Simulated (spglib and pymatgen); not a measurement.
```cif
data_Br4I4Sn4
_chemical_formula_sum 'Sn4 I4 Br4'
_space_group_name_H-M_alt 'Pnma'
_space_group_IT_number 62
_space_group_name_Hall '-P 2ac 2n'
_cell_length_a 9.11048
_cell_length_b 4.40232
_cell_length_c 11.05981
_cell_angle_alpha 90.000
_cell_angle_beta 90.000
_cell_angle_gamma 90.000
loop_
_atom_site_label
_atom_site_type_symbol
_atom_site_symmetry_multiplicity
_atom_site_Wyckoff_symbol
_atom_site_fract_x
_atom_site_fract_y
_atom_site_fract_z
_atom_site_occupancy
Sn1 Sn 4 c 0.11053 0.25000 0.15726 1
I1 I 4 c 0.01529 0.25000 0.67965 1
Br1 Br 4 c 0.34120 0.25000 0.45288 1
```

Question: Compute the powder pattern for neutron radiation (λ = 1.5401 Å).

Answer: Simulated powder pattern, neutron, λ = 1.5401 Å (kinematic, ideal powder, no thermal factors, coherent scattering alone; the 30 strongest lines at most, above 1 %, up to 2θ = 90°):

```json
[
 {"2θ (°)": "12.57", "d (Å)": "7.032", "I/Imax (%)": "32", "hkl": "(101)"},
 {"2θ (°)": "23.82", "d (Å)": "3.731", "I/Imax (%)": "15", "hkl": "(111)"},
 {"2θ (°)": "25.30", "d (Å)": "3.516", "I/Imax (%)": "20", "hkl": "(202)"},
 {"2θ (°)": "27.66", "d (Å)": "3.222", "I/Imax (%)": "100", "hkl": "(112)"},
 {"2θ (°)": "29.31", "d (Å)": "3.043", "I/Imax (%)": "17", "hkl": "(211)"},
 {"2θ (°)": "30.49", "d (Å)": "2.928", "I/Imax (%)": "40", "hkl": "(301)"},
 {"2θ (°)": "31.62", "d (Å)": "2.826", "I/Imax (%)": "21", "hkl": "(013)"},
 {"2θ (°)": "32.56", "d (Å)": "2.747", "I/Imax (%)": "45", "hkl": "(212)"},
 {"2θ (°)": "33.15", "d (Å)": "2.700", "I/Imax (%)": "32", "hkl": "(113)"},
 {"2θ (°)": "33.84", "d (Å)": "2.646", "I/Imax (%)": "23", "hkl": "(104)"},
 {"2θ (°)": "40.95", "d (Å)": "2.201", "I/Imax (%)": "37", "hkl": "(020)"},
 {"2θ (°)": "43.40", "d (Å)": "2.082", "I/Imax (%)": "18", "hkl": "(214)"},
 {"2θ (°)": "44.75", "d (Å)": "2.023", "I/Imax (%)": "16", "hkl": "(410)"},
 {"2θ (°)": "45.53", "d (Å)": "1.990", "I/Imax (%)": "65", "hkl": "(411)+(205)"},
 {"2θ (°)": "49.07", "d (Å)": "1.854", "I/Imax (%)": "26", "hkl": "(314)"},
 {"2θ (°)": "51.91", "d (Å)": "1.760", "I/Imax (%)": "31", "hkl": "(321)"},
 {"2θ (°)": "54.14", "d (Å)": "1.692", "I/Imax (%)": "20", "hkl": "(124)"},
 {"2θ (°)": "56.25", "d (Å)": "1.633", "I/Imax (%)": "17", "hkl": "(503)"},
 {"2θ (°)": "57.82", "d (Å)": "1.593", "I/Imax (%)": "15", "hkl": "(216)"},
 {"2θ (°)": "60.37", "d (Å)": "1.531", "I/Imax (%)": "17", "hkl": "(513)"},
 {"2θ (°)": "62.89", "d (Å)": "1.476", "I/Imax (%)": "29", "hkl": "(225)"},
 {"2θ (°)": "66.66", "d (Å)": "1.401", "I/Imax (%)": "22", "hkl": "(132)"},
 {"2θ (°)": "69.31", "d (Å)": "1.354", "I/Imax (%)": "13", "hkl": "(232)"},
 {"2θ (°)": "71.90", "d (Å)": "1.312", "I/Imax (%)": "24", "hkl": "(523)"},
 {"2θ (°)": "72.30", "d (Å)": "1.305", "I/Imax (%)": "16", "hkl": "(118)"},
 {"2θ (°)": "76.40", "d (Å)": "1.245", "I/Imax (%)": "25", "hkl": "(417)"},
 {"2θ (°)": "76.76", "d (Å)": "1.240", "I/Imax (%)": "13", "hkl": "(711)"},
 {"2θ (°)": "77.82", "d (Å)": "1.226", "I/Imax (%)": "18", "hkl": "(431)"},
 {"2θ (°)": "79.51", "d (Å)": "1.204", "I/Imax (%)": "24", "hkl": "(615)"},
 {"2θ (°)": "80.47", "d (Å)": "1.192", "I/Imax (%)": "13", "hkl": "(334)"}
]
```

Coordinates from mp-1208879 of the Materials Project (computed, not measured). Analysis: spglib and pymatgen, 0.01 Å.
